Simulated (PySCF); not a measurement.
Gas-phase reaction: SiHF2 + SiF3 + HF → 2 SiHF3

Computed with PySCF (xtb for GFN2) and rigid-rotor harmonic-oscillator thermochemistry at 1 bar. † marks an energy on the PBE0/def2-TZVP geometry and frequencies; other levels use their own. CCSD(T) freezes the core. 6-31G* has spherical d functions here. Open shells (unrestricted): SiHF2 (multiplicity 2), SiF3 (multiplicity 2); the rest are closed-shell singlets. GFN2 has no spin-polarisation term. B3LYP is the form with VWN-RPA correlation. SiHF2: computed as isolated molecules; such fragments, hydroxides, amides, oligomers or adducts are transient or little studied in the gas. CCSD(T) isn't extrapolated to the basis-set limit; its ΔH°(298 K) is -527.9 kJ in def2-SVP and -540.4 kJ in def2-TZVPP. The harmonic model lacks anharmonicity and excited electronic states, which grow with temperature; levels with a mode under 35 cm⁻¹ are left out.

ΔH° and ΔS° at 298 K: B3LYP/6-31G* -561 kJ, -174 J/K; BLYP/def2-TZVP† -497 kJ, -173 J/K; CCSD(T)/def2-TZVPP† -540 kJ, -173 J/K; GFN2-xTB -640 kJ, -165 J/K.

### Question
With the heat capacities included, give log10 K (1 bar) at 500, 600, 1200, 1600, 2500 K from B3LYP/6-31G*, BLYP/def2-TZVP†, CCSD(T)/def2-TZVPP†, GFN2-xTB.

### Answer
| T (K) | B3LYP/6-31G* | BLYP/def2-TZVP† | CCSD(T)/def2-TZVPP† | GFN2-xTB |
|---|---|---|---|---|
| 500 | 49.5 | 42.9 | 47.4 | 58.2 |
| 600 | 39.7 | 34.2 | 38.0 | 47.0 |
| 1200 | 15.3 | 12.6 | 14.5 | 19.3 |
| 1600 | 9.2 | 7.2 | 8.6 | 12.4 |
| 2500 | 2.8 | 1.6 | 2.5 | 5.1 |
